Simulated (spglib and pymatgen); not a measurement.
Simulated powder pattern, Cu Kα, λ = 1.54184 Å (kinematic, ideal powder, no thermal factors, no anomalous dispersion; the 14 strongest lines at most, above 1 %, up to 2θ = 90°):

| 2θ (°) | I/Imax (%) |
|---|---|
| 21.62 | 7.4 |
| 30.76 | 6.5 |
| 37.91 | 100 |
| 44.05 | 49 |
| 49.58 | 3.9 |
| 54.69 | 3.0 |
| 64.06 | 31 |
| 68.47 | 2.1 |
| 72.74 | 1.4 |
| 76.92 | 37 |
| 81.02 | 11 |
| 89.12 | 1.8 |

Q: To which candidate does the pattern belong?
(A) CsAu, Pm-3m (No. 221), a = b = c = 4.2828 Å, α = β = γ = 90.00°
(B) Ag3Au, Pm-3m (No. 221), a = b = c = 4.1111 Å, α = β = γ = 90.00°
(C) Ag2S, P2₁2₁2₁ (No. 19), a = 4.3335 Å, b = 6.9326 Å, c = 7.2969 Å, α = β = γ = 90.00°
(D) RbAu, Pm-3m (No. 221), a = b = c = 4.1046 Å, α = β = γ = 90.00°

A: B, Ag3Au, Pm-3m (No. 221), a = b = c = 4.1111 Å, α = β = γ = 90.00°

Other candidates: RbAu, DFT-relaxed, Materials Project mp-30373; CsAu, DFT-relaxed, Materials Project mp-2667; Ag2S, DFT-relaxed, Materials Project mp-1095694.

Coordinates from mp-1183137 of the Materials Project (computed, not measured). (spglib and pymatgen; tolerance 0.01 Å.)
